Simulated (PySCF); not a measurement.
Gas-phase reaction: C₃H₄ (propyne) + H₂O = CH₃OH + C₂H₂ (acetylene)

Method: PySCF energies plus ideal-gas RRHO corrections (1 bar). Table values come from the NASA 1993 polynomials. † marks an energy on the PBE0/def2-TZVP geometry and frequencies; other levels use their own. CCSD(T) freezes the core. 6-31G* has spherical d functions here. All species are closed-shell singlets. B3LYP is the form with VWN-RPA correlation. CCSD(T) isn't extrapolated to the basis-set limit; its ΔH°(298 K) is 72.6 kJ in def2-SVP and 80.5 kJ in def2-TZVPP. The harmonic model lacks anharmonicity and excited electronic states, which grow with temperature; levels with a mode under 35 cm⁻¹ are left out. Internal rotation in CH₃OH is treated as a harmonic vibration of one conformer, which makes the entropy rough.

log10 K (1 bar standard state):

```tsv
T (K)	table	B3LYP/6-31G*	CCSD(T)/def2-SVP†	HF/6-31G*	M06-2X/def2-TZVP†
600	-7.2	-5.0	-6.2	-5.1	-6.5
1200	-3.6	-2.4	-3.0	-2.5	-3.2
1400	-3.1	-2.1	-2.6	-2.2	-2.7
1600	-2.7	-1.8	-2.2	-1.9	-2.3
2000	-2.2	-1.4	-1.7	-1.5	-1.8
```
Ten kJ in ΔG° is worth 0.87 decades in K at 600 K and 0.26 at 2000 K.
